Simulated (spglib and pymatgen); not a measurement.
Simulated powder pattern, Cu Kα, λ = 1.54184 Å (kinematic, ideal powder, no thermal factors, no anomalous dispersion; the 14 strongest lines at most, above 1 %, up to 2θ = 90°):

| 2θ (°) | I/Imax (%) |
|---|---|
| 20.41 | 36 |
| 22.10 | 100 |
| 27.81 | 49 |
| 34.74 | 21 |
| 36.77 | 7.0 |
| 41.99 | 51 |
| 44.66 | 16 |
| 45.93 | 16 |
| 55.25 | 35 |
| 57.45 | 17 |
| 61.62 | 6.4 |
| 64.21 | 8.0 |
| 68.91 | 5.8 |
| 70.18 | 19 |

**Question.** Pick the candidate that matches the pattern.
A. Li2MoF6, P4₂/mnm (No. 136), a = b = 4.6461 Å, c = 9.0665 Å, α = β = γ = 90.00°
B. Li2CrF6, P2₁/c (No. 14), a = 4.6611 Å, b = 4.6737 Å, c = 10.1038 Å, α = γ = 90.00°, β = 117.09°
C. Li2MnF6, P4₂/mnm (No. 136), a = b = 4.5369 Å, c = 8.7034 Å, α = β = γ = 90.00°
D. Li2PdF6, P4₂/mnm (No. 136), a = b = 4.5930 Å, c = 8.9741 Å, α = β = γ = 90.00°

**Answer.** C, Li2MnF6, P4₂/mnm (No. 136), a = b = 4.5369 Å, c = 8.7034 Å, α = β = γ = 90.00°

Other candidates: Li2PdF6, DFT-relaxed, Materials Project mp-13985; Li2MoF6, DFT-relaxed, Materials Project mp-22439; Li2CrF6, DFT-relaxed, Materials Project mp-1180673.

The structure is the DFT-relaxed one (GGA, GGA+U or r2SCAN) of Materials Project entry mp-754966. By spglib and pymatgen, symprec 0.01 Å.
